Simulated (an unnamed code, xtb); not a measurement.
Molecule: sum formula MoOH (charge 0, sextet). The spin state was set by rule; other spins were not relaxed. 
Geometry from a B3LYP-D3(BJ)/def2-TZVP (unnamed code) optimisation:
```xyz
3

Mo    -0.0308    -0.0098    -0.3489
O      0.0488     0.0496     1.5788
H      0.9042     0.0159     2.0233
```
Charge 0, spin multiplicity 6.

Harmonic wavenumbers from GFN2-xTB (xtb, at its own minimum), cm⁻¹: 468, 535, 3356.

Question: Give the harmonic wavenumbers at B3LYP-D3(BJ)/def2-TZVP (unnamed code, finite differences of forces, unscaled).

Answer: 635, 671, 3785 cm⁻¹. Zero-point energy 7.3 kcal/mol.

Question: From these and the geometry, give the ideal-gas thermochemistry at 298.15 K and 1 atm (rigid rotor, harmonic oscillator).

Answer: Point group Cs, rotational symmetry number 1. Rotational constants 785.7, 9.074, 8.971 GHz. S(trans) 40.08, S(rot) 19.16, S(vib) 0.74, S(elec, spin only) 3.56, S 63.5 cal/(mol K). H(298) - H(0) 2.54 kcal/mol; G - E(el) -9.1 kcal/mol.
